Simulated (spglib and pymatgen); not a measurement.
```
MgCu2
1.0
    0.00000     3.48117     3.48117
    3.48117     0.00000     3.48117
    3.48117     3.48117     0.00000
Mg Cu
2 4
Direct
  0.50000   0.50000   0.50000
  0.75000   0.75000   0.75000
  0.12500   0.62500   0.12500
  0.12500   0.12500   0.12500
  0.62500   0.12500   0.12500
  0.12500   0.12500   0.62500
```

**Question.** Compute the reciprocal basis b1, b2, b3 (a_i·b_j = 2π δ_ij).

**Answer.** rows in 1/Å:
```
-0.9025   0.9025   0.9025
 0.9025  -0.9025   0.9025
 0.9025   0.9025  -0.9025
```

Zone volume 2.940 Å⁻³.

**Question.** Reduce the Γ-centred 8×8×8 Monkhorst–Pack mesh by symmetry and time reversal: how many points are left?

**Answer.** 29 of 512.

The structure is the DFT-relaxed one (GGA, GGA+U or r2SCAN) of Materials Project entry mp-1038. (spglib and pymatgen; tolerance 0.01 Å.)
